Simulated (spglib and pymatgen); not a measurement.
CsH4NF2: one structure

Here is the system:

```
CsH4NF2
1.0
    7.38824     0.00000     0.00000
    0.00000     4.20171     0.00000
    0.00000     0.00000    13.74616
Cs H N F
4 16 4 8
Cartesian
  4.50890   1.05043  11.77042
  2.87934   3.15128   1.97574
  6.57346   3.15128   4.89734
  0.81478   1.05043   8.84882
  1.72190   3.15128  11.44808
  5.66634   1.05043   2.29808
  1.97222   1.05043   4.57500
  5.41602   3.15128   9.17116
  1.23310   2.29077  12.85142
  6.15514   1.91094   0.89474
  2.46102   1.91094   5.97834
  4.92722   2.29077   7.76782
  4.92722   4.01179   7.76782
  2.46102   0.18992   5.97834
  6.15514   0.18992   0.89474
  1.23310   4.01179  12.85142
  0.08895   3.15128  11.84672
  7.29929   1.05043   1.89944
  3.60517   1.05043   4.97364
  3.78307   3.15128   8.77252
  1.03908   3.15128  12.26487
  6.34916   1.05043   1.48129
  2.65504   1.05043   5.39179
  4.73320   3.15128   8.35437
  6.38861   3.15128  10.41519
  0.99963   1.05043   3.33097
  4.69375   1.05043   3.54211
  2.69449   3.15128  10.20405
  1.88592   1.05043  13.67468
  5.50232   3.15128   0.07148
  1.80820   3.15128   6.80160
  5.58004   1.05043   6.94456
```

Question: Determine the space group and list the independent atoms.

Answer: Orthorhombic, point group mmm, Pearson symbol oP32; the primitive cell holds 32 atoms. Sites, in one of the equivalent choices of origin:

Space group Pnma (No. 62); a = 7.3882 Å, b = 4.2017 Å, c = 13.7462 Å, α = β = γ = 90.00°

```tsv
atom	site	symmetry	x	y	z
Cs	4c	.m.	0.1103	0.2500	0.6437
H	4c	.m.	0.2669	0.2500	0.3328
H	8d	1	0.3331	0.0452	0.4349
H	4c	.m.	0.4880	0.2500	0.3618
N	4c	.m.	0.3594	0.2500	0.3922
F	4c	.m.	0.1353	0.2500	0.2423
F	4c	.m.	0.2447	0.7500	0.4948
```

The structure is the DFT-relaxed one (GGA, GGA+U or r2SCAN) of Materials Project entry mp-1198073. Analysis: spglib and pymatgen, 0.01 Å.
